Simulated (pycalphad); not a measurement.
## Effect of Al content in Zn-Al

All values are pycalphad results on the COST 507 light-alloy database (1999) (1 atm), not direct measurements. These are 1990s assessments: newer ones move some temperatures and phases. Amounts are mole fractions of atoms. Diffusion is slow at the low end, where real alloys seldom reach equilibrium.

```tsv
alloy	liquidus (K)	first solid	solidus (K)	phases at 310 K
Zn-0.04129Al (wt.%)	692	HCP_ZN	692	HCP_ZN 1.00, FCC_A1 under 0.01
Zn-0.08263Al (wt.%)	692	HCP_ZN	690	HCP_ZN 1.00, FCC_A1 under 0.01
Zn-0.124Al (wt.%)	692	HCP_ZN	689	HCP_ZN 1.00, FCC_A1 under 0.01
```

FCC_A1 is fcc; HCP_ZN is hcp (Zn).
